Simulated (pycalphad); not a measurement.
Computed with pycalphad from the COST 507 light-alloy database (1999), at 1 atm. The database dates from 1999; later assessments differ in places, in temperatures and in the compounds included. Phase fractions are per mole of atoms. Kinetics are ignored, which matters at the lower temperatures.

Question: Give the equilibrium state of Zn-0.27Al (at.%) at 350 K.

Answer: 
```
T = 350.00 K, P = 101325 Pa, N = 1 mol of atoms
G = -14669 J/mol, H = 1345 J/mol, S = 45.75 J/(mol K)  (SER reference)
chemical potentials (J/mol): Zn -14681, Al -10046
phase             fraction      x(Zn)      x(Al)
HCP_ZN              0.9979     0.9993   0.000674
FCC_A1              0.0021     0.0131     0.9869
```

FCC_A1 is fcc; HCP_ZN is hcp (Zn).
